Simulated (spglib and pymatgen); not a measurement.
Space group Pbam (No. 55); a = 5.350 Å, b = 10.234 Å, c = 3.870 Å, α = β = γ = 90.00°

```tsv
atom	site	symmetry	x	y	z
Si	4h	..m	0.4062	0.1556	0.5000
Si	2a	..2/m	0.0000	0.0000	0.0000
Rh	4h	..m	0.3335	0.3926	0.5000
Rh	4g	..m	0.1603	0.2124	0.0000
Rh	2c	..2/m	0.0000	0.5000	0.0000
```

In the conventional cell, repeated periodically, the Si atom at (0.0000, 0.0000, 0.0000) of the first cell is removed; no atom relaxes.

Task: Which space group has the crystal after this change?

Result: Monoclinic, point group 2/m (order 4, from 8), Pearson symbol mP15. Sites in one of the equivalent settings:

Space group P2/m (No. 10); a = 5.350 Å, b = 3.870 Å, c = 10.234 Å, α = β = γ = 90.00°

```tsv
atom	site	symmetry	x	y	z
Si	2n	m	0.0938	0.5000	0.6556
Si	2n	m	0.4062	0.5000	0.1556
Si	1g	2/m	0.5000	0.0000	0.5000
Rh	2n	m	0.3335	0.5000	0.3926
Rh	2n	m	0.8335	0.5000	0.1074
Rh	2m	m	0.6603	0.0000	0.2876
Rh	2m	m	0.1603	0.0000	0.2124
Rh	1d	2/m	0.5000	0.0000	0.0000
Rh	1c	2/m	0.0000	0.0000	0.5000
```

Structure: Materials Project mp-21012, relaxed with DFT. (spglib and pymatgen; tolerance 0.01 Å.)
